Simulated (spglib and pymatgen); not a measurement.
Space group Pnma (No. 62); a = 7.2499 Å, b = 4.3057 Å, c = 8.5410 Å, α = β = γ = 90.00°

| atom | site | symmetry | x | y | z |
|---|---|---|---|---|---|
| Ca | 4c | .m. | 0.0349 | 0.2500 | 0.3230 |
| Cd | 4c | .m. | 0.1428 | 0.2500 | 0.9371 |
| Pt | 4c | .m. | 0.2414 | 0.7500 | 0.1285 |

### Question
What layers does a cut along (010) meet, and what is the surface unit cell?

### Answer
Surface mesh 7.250 Å × 8.541 Å, angle 90.0°, area 61.92 Å². The stacking repeats (up to a lateral shift) every 4.306 Å. Layers (atoms within 0.1 Å grouped), per mesh:

```tsv
layer	height (Å)	atoms	gap to next (Å)
1	0.00	Ca2 Cd2 Pt2	2.15
2	2.15	Ca2 Cd2 Pt2	2.15
```

Structure: Materials Project mp-1103046, relaxed with DFT. Analysis: spglib and pymatgen, 0.01 Å.
